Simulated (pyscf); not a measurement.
Single points on ωB97X-D3(BJ)/def2-SVP structures (PySCF, gas phase).

For the elementary gas-phase step H₂N–B(NH₂)–NH–B(Cl)–Cl + HCl -> H₂N–B(NH₂)–NH₂ + Cl–B(Cl)–Cl (singlet surface; B–N, Cl–H broken, H–N, B–Cl formed), what barrier and reaction energy does B3LYP-D3(BJ)/def2-TZVP give, measured from the separated reactants?

ΔE‡ = 13.9 kcal/mol, ΔE = +12.7 kcal/mol. ωB97M-D3(BJ)/def2-TZVP gives 15.0 kcal/mol and +12.5 kcal/mol. Zero-point energy shifts the barrier by +1.3 kcal/mol. It is a four-centre exchange, with an imaginary mode of 630i cm⁻¹. On the product side the descent ends in an adduct with a B–N contact, 29.0 kcal/mol under the separated species and 31.8 kcal/mol under the saddle at ωB97X-D3(BJ)/def2-TZVP. What is counted as broken (B–N) persists as a longer contact in the product adduct; parting that adduct is a step of its own. This is the saddle that the search found; another between the same sides may lie lower.
